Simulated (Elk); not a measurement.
Worked example: self-consistent single point of Si (Fd-3m, 2 atoms in the cell) in Elk.

Level of theory: PBEsol, all-electron FP-LAPW, Elk's shipped species files, APW+lo basis with extra local orbitals (Elk).

```yaml
crystal:
  lattice:
    - [0.00000, 2.71550, 2.71550]
    - [2.71550, 0.00000, 2.71550]
    - [2.71550, 2.71550, 0.00000]
  atoms:
    - { symbol: Si, position: [0.00000, 0.00000, 0.00000] }
    - { symbol: Si, position: [0.25000, 0.25000, 0.25000] }
```

Reference input (self-consistent single point, DFT, PBE, all-electron FP-LAPW, Elk's shipped species files, APW+lo basis with extra local orbitals): xctype = 20; rgkmax = 8; swidth = 0.000367493 Ha; ngridk = 7 7 7; tforce = true; gmaxvr = 18 1/bohr; lmaxapw = 10; lmaxo = 8; nxlo = 2; lorbcnd = true; lradstp = 2; nrmtscf = 2. This run's input differs from it in these lines:

```diff
@@ -4,3 +4,3 @@
 xctype
-  20
+  22
```

Output (repeated stretches shortened):

```
│ Self-consistent loop started │
│ Loop number : 1 │
 total energy                :     -582.101561606
│ Loop number : 2 │
 total energy                :     -582.068641474
RMS change in Kohn-Sham potential (target) :   0.4679310304     (  0.1000000000E-05)
Absolute change in total energy (target)   :   0.3292013152E-01 (  0.1000000000E-03)
│ Loop number : 3 │
 total energy                :     -580.506510694
RMS change in Kohn-Sham potential (target) :   0.2468120560     (  0.1000000000E-05)
Absolute change in total energy (target)   :    1.570360813     (  0.1000000000E-03)
│ Loop number : 4 │
   [... lines left out ...]
Absolute change in total energy (target)   :   0.5886026330E-03 (  0.1000000000E-03)
│ Loop number : 12 │
 total energy                :     -579.032533257
RMS change in Kohn-Sham potential (target) :   0.3814204465E-06 (  0.1000000000E-05)
Absolute change in total energy (target)   :   0.2122062139E-03 (  0.1000000000E-03)
│ Loop number : 13 │
 total energy                :     -579.032522928
RMS change in Kohn-Sham potential (target) :   0.1800294621E-06 (  0.1000000000E-05)
Absolute change in total energy (target)   :   0.6338058881E-04 (  0.1000000000E-03)
Convergence targets achieved

│ Loop number : 14 │

Energies :
 Fermi                       :     0.215750246747
 total energy                :     -579.032518731

Density of states at Fermi energy :   0.2723725093E-06
 (states/Hartree/unit cell)

Estimated indirect band gap :   0.1702096175E-01
 from k-point      1 to k-point     15
Estimated direct band gap   :   0.9269177101E-01
 at k-point      1

Charges :
 core                        :    20.00000000
 valence                     :    8.000000000
 interstitial                :    3.414864640
 muffin-tins (core leakage)
  species :    1 (Si)
   atom    1                 :    12.29256768     (  0.1394396760E-02)
   atom    2                 :    12.29256768     (  0.1394396760E-02)
 total in muffin-tins        :    24.58513536
 total calculated charge     :    27.99726034
   [... lines left out ...]
   total force               :     0.00000000    0.00000000    0.00000000
   total magnitude           :     0.00000000
  atom :    2
   Hellmann-Feynman          :     0.00000000    0.00000000    0.00000000
   IBS                       :    -0.00000000   -0.00000000   -0.00000000
   total force               :    -0.00000000   -0.00000000   -0.00000000
   total magnitude           :     0.00000000
```

The run converged in 14 iterations. The count includes the last loop, which Elk runs after its targets are met. Against the reference run the gap on the mesh goes from 0.572 to 0.463 eV.

The starting cell has typed, rounded lattice constants, without a prior relaxation at this level. Values depend on the basis (sphere radii, cutoffs, local orbitals), which need not be converged.
